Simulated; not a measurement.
# Se on Ru(0001): change of the work function, part 2 of 5

Aim: the work function of Ru(0001) at several coverages of Se (fcc site), and the dipole that each adsorbate carries.

Plane-wave DFT, PBE, built-in PAW.

So far, work function, upper face (eV): step 2 (the clean slab) 5.03.

## 3. Adsorbate added, k-mesh 5×5×1, coverage 0.111 ML

System of this step: Se/Ru(0001). The cell holds 37 atoms: 36 Ru and 1 Se. Its edges and angles: a = 8.100 Å, b = 8.100 Å, c = 26.695 Å, α = 90.0°, β = 90.0°, γ = 60.0°. Vacuum lies along c.

The clean slab as it ended is repeated in the plane and the adsorbate is set on one face; the cell's size fixes the coverage, and the k-mesh shrinks with it to keep the sampling density about even. Adsorbate and upper layers relax, since the dipole depends on the height.

Input file input.yaml:

```yaml
crystal:
  lattice:
    - [8.1, 0.0, 0.0]
    - [4.05, 7.0148057706, 0.0]
    - [0.0, 0.0, 26.6947082218]
  atoms:
    - { symbol: Ru, position: [0.2222222222, 0.2222222222, 0.3371454719] }
    - { symbol: Ru, position: [0.0, 0.0, 0.417251236] }
    - { symbol: Ru, position: [0.2222222222, 0.2222222222, 0.4981372326] }
    - { symbol: Ru, position: [0.0, 0.0, 0.5760392236] }
    - { symbol: Ru, position: [0.2222222222, 0.5555555556, 0.3371454719] }
    - { symbol: Ru, position: [0.0, 0.3333333333, 0.417251236] }
    - { symbol: Ru, position: [0.2222222222, 0.5555555556, 0.4981372326] }
    - { symbol: Ru, position: [0.0, 0.3333333333, 0.5760392236] }
    - { symbol: Ru, position: [0.2222222222, 0.8888888889, 0.3371454719] }
    - { symbol: Ru, position: [0.0, 0.6666666667, 0.417251236] }
    - { symbol: Ru, position: [0.2222222222, 0.8888888889, 0.4981372326] }
    - { symbol: Ru, position: [0.0, 0.6666666667, 0.5760392236] }
    - { symbol: Ru, position: [0.5555555556, 0.2222222222, 0.3371454719] }
    - { symbol: Ru, position: [0.3333333333, 0.0, 0.417251236] }
    - { symbol: Ru, position: [0.5555555556, 0.2222222222, 0.4981372326] }
    - { symbol: Ru, position: [0.3333333333, 0.0, 0.5760392236] }
    - { symbol: Ru, position: [0.5555555556, 0.5555555556, 0.3371454719] }
    - { symbol: Ru, position: [0.3333333333, 0.3333333333, 0.417251236] }
    - { symbol: Ru, position: [0.5555555556, 0.5555555556, 0.4981372326] }
    - { symbol: Ru, position: [0.3333333333, 0.3333333333, 0.5760392236] }
    - { symbol: Ru, position: [0.5555555556, 0.8888888889, 0.3371454719] }
    - { symbol: Ru, position: [0.3333333333, 0.6666666667, 0.417251236] }
    - { symbol: Ru, position: [0.5555555556, 0.8888888889, 0.4981372326] }
    - { symbol: Ru, position: [0.3333333333, 0.6666666667, 0.5760392236] }
    - { symbol: Ru, position: [0.8888888889, 0.2222222222, 0.3371454719] }
    - { symbol: Ru, position: [0.6666666667, 0.0, 0.417251236] }
    - { symbol: Ru, position: [0.8888888889, 0.2222222222, 0.4981372326] }
    - { symbol: Ru, position: [0.6666666667, 0.0, 0.5760392236] }
    - { symbol: Ru, position: [0.8888888889, 0.5555555556, 0.3371454719] }
    - { symbol: Ru, position: [0.6666666667, 0.3333333333, 0.417251236] }
    - { symbol: Ru, position: [0.8888888889, 0.5555555556, 0.4981372326] }
    - { symbol: Ru, position: [0.6666666667, 0.3333333333, 0.5760392236] }
    - { symbol: Ru, position: [0.8888888889, 0.8888888889, 0.3371454719] }
    - { symbol: Ru, position: [0.6666666667, 0.6666666667, 0.417251236] }
    - { symbol: Ru, position: [0.8888888889, 0.8888888889, 0.4981372326] }
    - { symbol: Ru, position: [0.6666666667, 0.6666666667, 0.5760392236] }
    - { symbol: Se, position: [0.1111111111, 0.1111111111, 0.6628545281] }
kpoints:
  mp_grid: { grid: [5, 5, 1] }
hamiltonian:
  xc: pbe
scf:
  occupations: { method: fermi_dirac, width: 0.1 }
  convergence: { dr2_threshold: 1.0e-08 }
efield:
  axis: 3
  dipole_correction: true
  ramp_position: 0.97
  ramp_width: 0.06
relax:
  f_tol: 0.02
  max_steps: 60
  constraints:
    - { sites: [0, 1, 4, 5, 8, 9, 12, 13, 16, 17, 20, 21, 24, 25, 28, 29, 32, 33] }
output:
  bader: true
  write_potential: true
  write_density: true
  volumetric_format: npy
```

Command:

```
$ dft run input.yaml --threads 4 --pin off --max-ram 12288MiB --backend cpu --events-out ev --progress --plain --runs-dir out
```

Numbers of over 12 decimals in the logs are rounded to 6 here.

The log of the run:

```text
[...]
Crystal: 37 atoms, lattice volume = 1516.791 Å³
Basis set: ecut = 420 eV, 29699 PW (Γ), exchange–correlation on 120×120×360 points (8 copies of the dense FFT grid, shifted against one another)
Bands: 356, of which v1, the nominal top of the filled ones, is band 296 counted from 1 (295 counted from 0)
Symmetry: 6 space group operations
[...]
k-points: 5 of 25 (time reversal used)
[...]
SCF iter   1: F=—  HF=-217085.488422 eV  |F-HF|=—  |Δ(HF+E_count)|=         —  Δρ=8.82e-3  dr2=6.20e0  ethr=1.77e-3  p=0.007 e·Å  D=8.77e-4 V/Å  ΔV_dip=-0.02 eV  dr2_dipole=1.80e-2  V_vac-E_F(+/−)=4.71/4.73 eV  ⟨swp⟩=7.2  Hψ=7283  notcnv=0  defer=5
[...]
SCF iter  10: F=-217085.336496 eV  HF=-217085.336496 eV  |F-HF|=1.04e-7  |Δ(HF+E_count)|=   5.63e-8  Δρ=6.09e-7  dr2=5.42e-9  ethr=1.69e-12  p=-0.039 e·Å  D=-4.71e-3 V/Å  ΔV_dip=0.13 eV  dr2_dipole=1.23e-10  V_vac-E_F(+/−)=5.18/5.06 eV  ⟨swp⟩=10.4  Hψ=13182  notcnv=0
SCF 1 converged in 10 iterations: F = -217085.336496 eV  dr2 = 5.42e-9
[...]
relax step   1: F+E_penalty+E_count = -217085.33649612 eV  Δ(F+E_penalty+E_count) = +0.000e0 eV  max|allowed force component| = 3.011e0 eV/Å  Δτ_max = 0.0000 Å  (10 SCF iters, accepted)
[...]
SCF iter   9: F=-217085.934246 eV  HF=-217085.934246 eV  |F-HF|=4.41e-8  |Δ(HF+E_count)|=   2.63e-7  Δρ=5.72e-7  dr2=7.36e-9  ethr=1.69e-12  p=0.007 e·Å  D=8.81e-4 V/Å  ΔV_dip=-0.02 eV  dr2_dipole=8.23e-11  V_vac-E_F(+/−)=5.04/5.06 eV  ⟨swp⟩=11.0  Hψ=13025  notcnv=0
SCF 2 converged in 9 iterations: F = -217085.934246 eV  dr2 = 7.36e-9
relax step   2: F+E_penalty+E_count = -217085.93424570 eV  Δ(F+E_penalty+E_count) = -5.977e-1 eV  max|allowed force component| = 1.711e0 eV/Å  Δτ_max = 0.1949 Å  (9 SCF iters, accepted)
SCF iter   1: F=—  HF=-217086.095272 eV  |F-HF|=—  |Δ(HF+E_count)|=         —  Δρ=2.17e-3  dr2=9.86e-2  ethr=3.73e-4  p=0.007 e·Å  D=8.81e-4 V/Å  ΔV_dip=-0.02 eV  dr2_dipole=1.71e-3  V_vac-E_F(+/−)=5.04/5.07 eV  ⟨swp⟩=4.2  Hψ=4274  notcnv=0  defer=11
[...]
SCF iter   9: F=-217086.082863 eV  HF=-217086.082863 eV  |F-HF|=6.38e-8  |Δ(HF+E_count)|=   1.18e-7  Δρ=6.59e-7  dr2=9.02e-9  ethr=1.69e-12  p=0.032 e·Å  D=3.76e-3 V/Å  ΔV_dip=-0.10 eV  dr2_dipole=3.73e-11  V_vac-E_F(+/−)=4.97/5.07 eV  ⟨swp⟩=10.6  Hψ=12783  notcnv=0
SCF 3 converged in 9 iterations: F = -217086.082863 eV  dr2 = 9.02e-9
relax step   3: F+E_penalty+E_count = -217086.08286327 eV  Δ(F+E_penalty+E_count) = -1.486e-1 eV  max|allowed force component| = 5.500e-1 eV/Å  Δτ_max = 0.1949 Å  (9 SCF iters, accepted)
[...]
relax step   4: F+E_penalty+E_count = -217086.09358434 eV  Δ(F+E_penalty+E_count) = -1.072e-2 eV  max|allowed force component| = 6.271e-2 eV/Å  Δτ_max = 0.0229 Å  (9 SCF iters, accepted)
SCF iter   1: F=—  HF=-217086.094386 eV  |F-HF|=—  |Δ(HF+E_count)|=         —  Δρ=5.29e-4  dr2=1.69e-2  ethr=3.40e-5  p=0.027 e·Å  D=3.19e-3 V/Å  ΔV_dip=-0.09 eV  dr2_dipole=3.39e-3  V_vac-E_F(+/−)=4.98/5.07 eV  ⟨swp⟩=2.0  Hψ=2856  notcnv=0  defer=14
[...]
SCF iter   8: F=-217086.095187 eV  HF=-217086.095187 eV  |F-HF|=1.69e-8  |Δ(HF+E_count)|=   8.56e-8  Δρ=3.28e-7  dr2=2.05e-9  ethr=1.69e-12  p=0.027 e·Å  D=3.23e-3 V/Å  ΔV_dip=-0.09 eV  dr2_dipole=3.98e-11  V_vac-E_F(+/−)=4.98/5.07 eV  ⟨swp⟩=10.0  Hψ=12296  notcnv=0
SCF 5 converged in 8 iterations: F = -217086.095187 eV  dr2 = 2.05e-9
relax step   5: F+E_penalty+E_count = -217086.09518659 eV  Δ(F+E_penalty+E_count) = -1.602e-3 eV  max|allowed force component| = 1.005e-2 eV/Å  Δτ_max = 0.0087 Å  (8 SCF iters, accepted)
NSCF: frozen V_eff on 5 k-points
[...]
WARN: The output density's exchange-correlation potential varies sharply where the density is thin. Do not read a vacuum level from v_tot or v_xc, or from such a field of the output density. On a cell that repeats whose density bears no net charge and no dipole along the vacuum's axis use v_es (v_loc + v_h of the components); under efield.dipole_correction with no amplitude use v_es + v_field, which holds any externa [...]
SCF converged after 8 iterations
Free energy (F): -217086.095187 eV
[...]
Internal energy: -217084.641008 eV  (E = F + TS)
E sigma→0 (E₀):  -217085.368097 eV
Entropy (-TS):   -1.454178 eV (-39.302 meV/atom)
Fermi energy:    4.434211 eV
Dipole field:    D = 0.003231 V/Å  (p = 0.027082 e·Å, saw-weighted, corrected)
Work function:   Φ+ = 4.9816 eV   Φ− = 5.0678 eV
[...]
--- Forces (eV/Å), atoms counted from 1 ---
  atom   1  Ru    -0.00656377    -0.00378959     0.47299139
  atom   2  Ru     0.00786587     0.00454136    -0.38744564
  atom   3  Ru     0.00513074     0.00296223    -0.00176654
  atom   4  Ru    -0.00432053    -0.00249446    -0.00556798
  atom   5  Ru    -0.03972788     0.02293690     0.52822171
  atom   6  Ru    -0.00000000    -0.00908273    -0.38744564
  atom   7  Ru     0.00142954    -0.00082534    -0.00129196
  atom   8  Ru    -0.00000000     0.00498891    -0.00556798
  atom   9  Ru     0.00000000     0.00757919     0.47299139
  atom  10  Ru     0.06336810    -0.03658559    -0.57163370
  atom  11  Ru     0.00000000    -0.00592446    -0.00176654
  atom  12  Ru     0.00259067    -0.00149573    -0.00778530
  atom  13  Ru     0.00000000    -0.04587380     0.52822171
  atom  14  Ru    -0.00786587     0.00454136    -0.38744564
  atom  15  Ru     0.00000000     0.00165069    -0.00129196
  atom  16  Ru     0.00432053    -0.00249446    -0.00556798
  atom  17  Ru     0.03972788     0.02293690     0.52822171
  atom  18  Ru    -0.01048864    -0.00605562    -0.47847748
  atom  19  Ru    -0.00142954    -0.00082534    -0.00129196
  atom  20  Ru    -0.00006579    -0.00003798     0.00073115
  atom  21  Ru    -0.02341536     0.01351886     0.44467080
  atom  22  Ru    -0.00000000     0.01211124    -0.47847748
  atom  23  Ru     0.00870325    -0.00502483     0.00731710
  atom  24  Ru    -0.00000000     0.00007596     0.00073115
  atom  25  Ru     0.00656377    -0.00378959     0.47299139
  atom  26  Ru    -0.00000000     0.07317118    -0.57163370
  atom  27  Ru    -0.00513074     0.00296223    -0.00176654
  atom  28  Ru     0.00000000     0.00299145    -0.00778530
  atom  29  Ru     0.00000000    -0.02703772     0.44467080
  atom  30  Ru     0.01048864    -0.00605562    -0.47847748
  atom  31  Ru     0.00000000     0.01004965     0.00731710
  atom  32  Ru     0.00006579    -0.00003798     0.00073115
  atom  33  Ru     0.02341536     0.01351886     0.44467080
  atom  34  Ru    -0.06336810    -0.03658559    -0.57163370
  atom  35  Ru    -0.00870325    -0.00502483     0.00731710
  atom  36  Ru    -0.00259067    -0.00149573    -0.00778530
  atom  37  Se     0.00000000    -0.00000000     0.00010559
  max |Σ_I F_I| component: 3.74e-6 eV/Å
--- Band table (eV; the first three rows and the last of 5) ---
  k-point 0: bands = [... 292 lower, 4.6213, 4.7196, 4.7196, 4.7459, 4.7578, 4.7578, 4.7732, 4.8010, ... 56 higher]
  k-point 1: bands = [... 292 lower, 4.4112, 4.4645, 4.4654, 4.4902, 4.5380, 4.5518, 4.5769, 4.6372, ... 56 higher]
  k-point 2: bands = [... 292 lower, 4.2344, 4.2428, 4.3290, 4.3900, 4.4509, 4.4902, 4.5463, 4.5930, ... 56 higher]
  k-point 4: bands = [... 292 lower, 4.1743, 4.1775, 4.2875, 4.3243, 4.3823, 4.4257, 4.4529, 4.4616, ... 56 higher]
--- Relaxed structure (5 steps of the walk, 5 accepted, 0 SCFs on fresh bases) ---
  F+E_penalty+E_count = -217086.09518659 eV   max|allowed force component| = 1.005e-2 eV/Å
  atoms:
    - { symbol: Ru, position: [0.222222, 0.222222, 0.3371454719] }
    - { symbol: Ru, position: [1.1111101403313755e-11, 1.1111101403313757e-11, 0.417251236] }
    - { symbol: Ru, position: [0.222091, 0.222091, 0.498209] }
    - { symbol: Ru, position: [-0.000406855, -0.000406855, 0.577765] }
    - { symbol: Ru, position: [0.222222, 0.555556, 0.3371454719] }
    - { symbol: Ru, position: [1.1111112030448567e-11, 0.333333, 0.417251236] }
    - { symbol: Ru, position: [0.221306, 0.556014, 0.498313] }
    - { symbol: Ru, position: [-0.000406855, 0.334147, 0.577765] }
    - { symbol: Ru, position: [0.222222, 0.888889, 0.3371454719] }
    - { symbol: Ru, position: [-2.2222224060897133e-11, 0.666667, 0.417251236] }
    - { symbol: Ru, position: [0.222091, 0.889152, 0.498209] }
    - { symbol: Ru, position: [0.000391516, 0.666471, 0.575661] }
    - { symbol: Ru, position: [0.555556, 0.222222, 0.3371454719] }
    - { symbol: Ru, position: [0.333333, 1.1111101403313757e-11, 0.417251236] }
    - { symbol: Ru, position: [0.556014, 0.221306, 0.498313] }
    - { symbol: Ru, position: [0.334147, -0.000406855, 0.577765] }
    - { symbol: Ru, position: [0.555556, 0.555556, 0.3371454719] }
    - { symbol: Ru, position: [0.333333, 0.333333, 0.417251236] }
    - { symbol: Ru, position: [0.556014, 0.556014, 0.498313] }
    - { symbol: Ru, position: [0.335527, 0.335527, 0.576149] }
    - { symbol: Ru, position: [0.555556, 0.888889, 0.3371454719] }
    - { symbol: Ru, position: [0.333333, 0.666667, 0.417251236] }
    - { symbol: Ru, position: [0.556291, 0.888521, 0.497459] }
    - { symbol: Ru, position: [0.335527, 0.662279, 0.576149] }
    - { symbol: Ru, position: [0.888889, 0.222222, 0.3371454719] }
    - { symbol: Ru, position: [0.666667, -2.2222234688031943e-11, 0.417251236] }
    - { symbol: Ru, position: [0.889152, 0.222091, 0.498209] }
    - { symbol: Ru, position: [0.666471, 0.000391516, 0.575661] }
    - { symbol: Ru, position: [0.888889, 0.555556, 0.3371454719] }
    - { symbol: Ru, position: [0.666667, 0.333333, 0.417251236] }
    - { symbol: Ru, position: [0.888521, 0.556291, 0.497459] }
    - { symbol: Ru, position: [0.662279, 0.335527, 0.576149] }
    - { symbol: Ru, position: [0.888889, 0.888889, 0.3371454719] }
    - { symbol: Ru, position: [0.666667, 0.666667, 0.417251236] }
    - { symbol: Ru, position: [0.888521, 0.888521, 0.497459] }
    - { symbol: Ru, position: [0.666471, 0.666471, 0.575661] }
    - { symbol: Se, position: [0.111111, 0.111111, 0.649435] }
--- Bader charges: 37 sites ---
  site symbol  charge [e]  shift [e]
     0     Ru     -0.0535     0.0000
     1     Ru      0.0497     0.0000
     2     Ru      0.0509     0.0001
     3     Ru      0.0217     0.0004
     4     Ru     -0.0533     0.0000
     5     Ru      0.0497     0.0000
     6     Ru      0.0589     0.0001
     7     Ru      0.0217     0.0004
     8     Ru     -0.0535     0.0000
     9     Ru      0.0511     0.0000
    10     Ru      0.0509     0.0001
    11     Ru     -0.0415     0.0001
    12     Ru     -0.0533     0.0000
    13     Ru      0.0497     0.0000
    14     Ru      0.0588     0.0001
    15     Ru      0.0217     0.0004
    16     Ru     -0.0533     0.0000
    17     Ru      0.0480     0.0000
    18     Ru      0.0589     0.0001
    19     Ru     -0.0172     0.0001
    20     Ru     -0.0515     0.0000
    21     Ru      0.0480     0.0000
    22     Ru      0.0340     0.0000
    23     Ru     -0.0172     0.0001
    24     Ru     -0.0535     0.0000
    25     Ru      0.0511     0.0000
    26     Ru      0.0509     0.0001
    27     Ru     -0.0415     0.0001
    28     Ru     -0.0515     0.0000
    29     Ru      0.0480     0.0000
    30     Ru      0.0340     0.0000
    31     Ru     -0.0172     0.0001
    32     Ru     -0.0515     0.0000
    33     Ru      0.0511     0.0000
    34     Ru      0.0340     0.0000
    35     Ru     -0.0415     0.0001
    36     Se     -0.2918     0.0013
  estimated error of the sums over rays = 6.4e-4 e
```

Run time: 12 min. Hardware: 4 threads of Arm Neoverse V2, shared host; peak memory 9.7 GiB; 46 min of CPU time.

The steps of the relaxation:

```csv
step,energy less that of the first step (eV),largest force component (eV/Å)
1,0.0000,3.0109
2,-0.5977,1.7106
3,-0.7464,0.5500
4,-0.7571,0.0627
5,-0.7587,0.0100
```

Forces are held to the 6 operations that the run works with; a distortion that breaks them can't arise in this run.

The atoms that moved most (Å):

```csv
atom,dx,dy,dz,length
Se37,0.000,0.000,-0.358,0.358
Ru4,-0.005,-0.003,0.046,0.046
Ru16,0.005,-0.003,0.046,0.046
Ru8,0.000,0.006,0.046,0.046
Ru24,0.000,-0.031,0.003,0.031
Ru32,-0.027,0.015,0.003,0.031
Ru20,0.027,0.015,0.003,0.031
Ru23,0.004,-0.003,-0.018,0.019
```

Final coordinates:

```cif
data_structure
_symmetry_space_group_name_H-M 'P 1'
_symmetry_Int_Tables_number 1
_cell_length_a 8.1000
_cell_length_b 8.1000
_cell_length_c 26.6947
_cell_angle_alpha 90.000
_cell_angle_beta 90.000
_cell_angle_gamma 60.000
_cell_volume 1516.79
loop_
_atom_site_label
_atom_site_type_symbol
_atom_site_fract_x
_atom_site_fract_y
_atom_site_fract_z
_atom_site_occupancy
Ru1 Ru 0.22222 0.22222 0.33715 1
Ru2 Ru 0.00000 0.00000 0.41725 1
Ru3 Ru 0.22209 0.22209 0.49821 1
Ru4 Ru 0.99959 0.99959 0.57777 1
Ru5 Ru 0.22222 0.55556 0.33715 1
Ru6 Ru 0.00000 0.33333 0.41725 1
Ru7 Ru 0.22131 0.55601 0.49831 1
Ru8 Ru 0.99959 0.33415 0.57777 1
Ru9 Ru 0.22222 0.88889 0.33715 1
Ru10 Ru 0.00000 0.66667 0.41725 1
Ru11 Ru 0.22209 0.88915 0.49821 1
Ru12 Ru 0.00039 0.66647 0.57566 1
Ru13 Ru 0.55556 0.22222 0.33715 1
Ru14 Ru 0.33333 0.00000 0.41725 1
Ru15 Ru 0.55601 0.22131 0.49831 1
Ru16 Ru 0.33415 0.99959 0.57777 1
Ru17 Ru 0.55556 0.55556 0.33715 1
Ru18 Ru 0.33333 0.33333 0.41725 1
Ru19 Ru 0.55601 0.55601 0.49831 1
Ru20 Ru 0.33553 0.33553 0.57615 1
Ru21 Ru 0.55556 0.88889 0.33715 1
Ru22 Ru 0.33333 0.66667 0.41725 1
Ru23 Ru 0.55629 0.88852 0.49746 1
Ru24 Ru 0.33553 0.66228 0.57615 1
Ru25 Ru 0.88889 0.22222 0.33715 1
Ru26 Ru 0.66667 0.00000 0.41725 1
Ru27 Ru 0.88915 0.22209 0.49821 1
Ru28 Ru 0.66647 0.00039 0.57566 1
Ru29 Ru 0.88889 0.55556 0.33715 1
Ru30 Ru 0.66667 0.33333 0.41725 1
Ru31 Ru 0.88852 0.55629 0.49746 1
Ru32 Ru 0.66228 0.33553 0.57615 1
Ru33 Ru 0.88889 0.88889 0.33715 1
Ru34 Ru 0.66667 0.66667 0.41725 1
Ru35 Ru 0.88852 0.88852 0.49746 1
Ru36 Ru 0.66647 0.66647 0.57566 1
Se37 Se 0.11111 0.11111 0.64943 1
```

This step gave:

```
energy at zero smearing        : -217085.3681 eV
work function, upper face      : 4.982 eV
work function, lower face      : 5.068 eV
dipole along the normal        : 0.02708 e·Å
step between the vacuum levels : -0.08627 eV
```

Running mean over 2.138 Å of the planar mean; the ramp of the sawtooth is left out. Table of electron's electrostatic potential energy less the Fermi level by z:

```csv
z (Å),electron's electrostatic potential energy less the Fermi level (eV)
4,5.07
5,5.06
6,4.98
7,3.94
8,-6.28
9,-14.3
10,-14.7
11,-14.8
12,-14.7
13,-14.8
14,-15.3
15,-14.8
16,-11.8
17,0.735
18,3.88
19,4.74
20,4.97
21,4.98
22,4.98
23,4.98
```

The relaxation took 5 steps and lowered the energy by 0.76 eV; the largest force on the free atoms ends at 0.010 eV/Å.

The covered face has 4.98 eV, -0.05 eV against the clean one; the bare back face has moved by +0.01 eV, a measure of how thin the slab is.

(Continued in part 3 of 5.)

[Logs are printed without paths, hosts, clocks, repeated set-up lines and the standing remarks that a program may print on its own settings, such as how far it seeks lower states.]

[Hosts, paths, dates, database ids (printed as entryN), source tags and the programs' standing remarks are cut or masked in the printed files.]

[Maps of the electrostatic potential energy from the program leave out the sawtooth potential of an applied field or a dipole correction, so their vacuum need not be flat; planar profiles and work functions include it.]
